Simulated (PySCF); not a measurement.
Gas-phase reaction: Si(CH3)4 + CH4 + 3 SiCl3 = 4 CH3SiHCl2 + CCl

Computed with PySCF and rigid-rotor harmonic-oscillator thermochemistry at 1 bar. † marks an energy on the PBE0/def2-TZVP geometry and frequencies; other levels use their own. CCSD(T) freezes the core. 6-31G* has spherical d functions here. Open shells (unrestricted): SiCl3 (multiplicity 2), CCl (multiplicity 2, electronic degeneracy 4); the rest are closed-shell singlets. Spin-orbit splitting is ignored; it lowers the true energy and changes the entropy of CCl. B3LYP is the form with VWN-RPA correlation. CCSD(T) isn't extrapolated to the basis-set limit. The harmonic model lacks anharmonicity and excited electronic states, which grow with temperature; levels with a mode under 35 cm⁻¹ are left out. Internal rotation in Si(CH3)4, CH3SiHCl2 is treated as a harmonic vibration of one conformer, which makes the entropy rough.

ΔH° and ΔS° at 298 K: B3LYP/6-31G* 147 kJ, 38 J/K; B3LYP/def2-TZVP† 144 kJ, 40 J/K; BLYP/def2-TZVP† 154 kJ, 40 J/K; CCSD(T)/def2-SVP† 123 kJ, 40 J/K.

With the heat capacities included, give log10 K (1 bar) at 600, 1000, 1200, 1400, 1800 K from B3LYP/6-31G*, B3LYP/def2-TZVP†, BLYP/def2-TZVP†, CCSD(T)/def2-SVP†.


```
T (K)  B3LYP/6-31G*  B3LYP/def2-TZVP†  BLYP/def2-TZVP†  CCSD(T)/def2-SVP†
-----  ------------  ----------------  ---------------  -----------------
600           -10.9             -10.4            -11.3               -8.6
1000           -5.6              -5.3             -5.8               -4.1
1200           -4.2              -3.9             -4.3               -3.0
1400           -3.2              -3.0             -3.3               -2.2
1800           -1.9              -1.6             -1.9               -1.0
```
